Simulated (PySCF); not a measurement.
Gas-phase reaction: HCl + 2 CH → C₂H₃Cl

Energies from PySCF, thermal terms from the rigid-rotor harmonic-oscillator model, ideal gas at 1 bar. † marks an energy on the PBE0/def2-TZVP geometry and frequencies; other levels use their own. Open shells (unrestricted): CH (multiplicity 2); the rest are closed-shell singlets. Spin-orbit splitting is ignored; it lowers the true energy and changes the entropy of CH. Warning, spin contamination: CH (BLYP/def2-TZVP†, PBE/def2-SVP, PBE0/def2-TZVP, ωB97X-V/def2-TZVP†).

ωB97X-V/def2-TZVP† gives ΔH°(298 K) = -1081 kJ.

Problem. What do PBE/def2-SVP, BLYP/def2-TZVP†, PBE0/def2-TZVP give?

Solution. PBE/def2-SVP: -1162 kJ; BLYP/def2-TZVP†: -1058 kJ; PBE0/def2-TZVP: -1111 kJ. For scale, ΔH°(298 K) is -1081 kJ at this level, -1083 kJ at ωB97M-V/def2-TZVP†, and runs from -1297 to -1058 kJ over the 14 levels computed.
